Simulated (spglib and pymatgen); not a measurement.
Total pair distribution g(r) of the ideal crystal, all pairs weighted alike, broadened by a Gaussian of σ = 0.08 Å:

```
r (Å)  g(r)
-----  ----
1.6    0.00
1.7    0.06
1.8    0.68
1.9    1.91
2.0    1.27
2.1    0.21
2.2    0.21
2.3    1.24
2.4    2.18
2.5    1.95
2.6    1.72
2.7    1.20
2.8    0.99
2.9    1.21
3.0    0.90
3.1    0.47
3.2    0.51
3.3    0.74
3.4    0.97
3.5    0.86
3.6    0.60
3.7    0.59
3.8    0.83
3.9    1.06
4.0    1.41
4.1    1.47
4.2    1.40
4.3    1.19
4.4    0.84
4.5    0.65
4.6    0.69
4.7    0.92
4.8    1.29
4.9    1.18
5.0    1.13
5.1    1.00
5.2    0.85
5.3    0.85
5.4    1.10
5.5    1.20
5.6    0.99
5.7    1.02
5.8    0.93
5.9    0.90
6.0    1.15
```

Question: Pick the candidate that matches the pair distribution.
A) Nd2TeO6, P2₁2₁2₁ (No. 19), a = 5.4393 Å, b = 9.3346 Å, c = 10.2114 Å, α = β = γ = 90.00°
B) Nd2Te4O11, C2/c (No. 15), a = 12.6476 Å, b = 5.2376 Å, c = 16.3460 Å, α = γ = 90.00°, β = 105.60°
C) Tm2TeO2, P-3m1 (No. 164), a = b = 3.8311 Å, c = 7.0864 Å, α = β = 90.00°, γ = 120.00°
D) Nd(SeO4)3, P6₃/m (No. 176), a = b = 9.7006 Å, c = 6.3207 Å, α = β = 90.00°, γ = 120.00°

Answer: A, Nd2TeO6, P2₁2₁2₁ (No. 19), a = 5.4393 Å, b = 9.3346 Å, c = 10.2114 Å, α = β = γ = 90.00°

Other candidates: Nd2Te4O11, DFT-relaxed, Materials Project mp-5121; Nd(SeO4)3, DFT-relaxed, Materials Project mp-1198525; Tm2TeO2, DFT-relaxed, Materials Project mp-754827.

Coordinates from mp-31318 of the Materials Project (computed, not measured). Analysis: spglib and pymatgen, 0.01 Å.
